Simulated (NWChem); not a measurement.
# C2H4OS; SMILES CSC=O

```xyz
8

C      1.0965     1.1603     0.0000
S     -0.6608     0.6946     0.0000
C     -0.5051    -1.0827     0.0000
O      0.5277    -1.7188     0.0000
H      1.6789     0.2158     0.0000
H      1.3254     1.7521    -0.9057
H      1.3254     1.7521     0.9057
H     -1.5275    -1.5499     0.0000
```
Atoms are numbered in this order, from 1.

Results from NWChem. Medium grid unless said otherwise, to which SCAN and Minnesota functionals are sensitive. All runs use the structure optimised with PBE-D3(BJ)/def2-SVP.

For level r2SCAN0/def2-SVP:

```yaml
highest occupied level (eV): -7.67
orbital gap (eV): 7.05
```

Problem. Estimate the same quantities for level TPSSh/def2-SVP.

Solution. 
| Property | Result |
|---|---|
| highest occupied level (eV) | -6.84 |
| orbital gap (eV) | 5.63 |
